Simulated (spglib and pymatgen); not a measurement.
Ho₆Ni₂₀P₁₃ in P-6

Space group P-6 (No. 174); a = 12.6234 Å, b = 12.6234 Å, c = 3.7330 Å, α = 90.00°, β = 90.00°, γ = 120.00°

```
atom  site  symmetry       x       y       z
----  ----  --------  ------  ------  ------
Ho      3j       m..  0.4716  0.2811  0.0000
Ho      3k       m..  0.1887  0.4706  0.5000
Ni      3j       m..  0.1959  0.1037  0.0000
Ni      1f      -6..  0.6667  0.3333  0.5000
Ni      3k       m..  0.0771  0.1592  0.5000
Ni      1c      -6..  0.3333  0.6667  0.0000
Ni      3j       m..  0.4385  0.0205  0.0000
Ni      3k       m..  0.3194  0.0699  0.5000
Ni      3k       m..  0.0202  0.5864  0.5000
Ni      3j       m..  0.2430  0.3206  0.0000
P       3k       m..  0.5253  0.1375  0.5000
P       3k       m..  0.2815  0.2316  0.5000
P       3j       m..  0.1381  0.6149  0.0000
P       3j       m..  0.0499  0.2841  0.0000
P       1a      -6..  0.0000  0.0000  0.0000
```

Generate every atomic position in the conventional cell.

39 atoms, in fractional coordinates:

```tsv
atom	x	y	z
Ho	0.4716	0.2811	0.0000
Ho	0.7189	0.1905	0.0000
Ho	0.8095	0.5284	0.0000
Ho	0.1887	0.4706	0.5000
Ho	0.2819	0.8113	0.5000
Ho	0.5294	0.7181	0.5000
Ni	0.1959	0.1037	0.0000
Ni	0.8963	0.0922	0.0000
Ni	0.9078	0.8041	0.0000
Ni	0.6667	0.3333	0.5000
Ni	0.0771	0.1592	0.5000
Ni	0.0821	0.9229	0.5000
Ni	0.8408	0.9179	0.5000
Ni	0.3333	0.6667	0.0000
Ni	0.4385	0.0205	0.0000
Ni	0.5820	0.5615	0.0000
Ni	0.9795	0.4180	0.0000
Ni	0.3194	0.0699	0.5000
Ni	0.7505	0.6806	0.5000
Ni	0.9301	0.2495	0.5000
Ni	0.0202	0.5864	0.5000
Ni	0.4136	0.4338	0.5000
Ni	0.5662	0.9798	0.5000
Ni	0.0776	0.7570	0.0000
Ni	0.2430	0.3206	0.0000
Ni	0.6794	0.9224	0.0000
P	0.5253	0.1375	0.5000
P	0.6122	0.4747	0.5000
P	0.8625	0.3878	0.5000
P	0.2815	0.2316	0.5000
P	0.7684	0.0499	0.5000
P	0.9501	0.7185	0.5000
P	0.1381	0.6149	0.0000
P	0.3851	0.5232	0.0000
P	0.4768	0.8619	0.0000
P	0.0499	0.2841	0.0000
P	0.2342	0.9501	0.0000
P	0.7159	0.7658	0.0000
P	0.0000	0.0000	0.0000
```

Structure: Materials Project mp-1212289, relaxed with DFT. By spglib and pymatgen, symprec 0.01 Å.
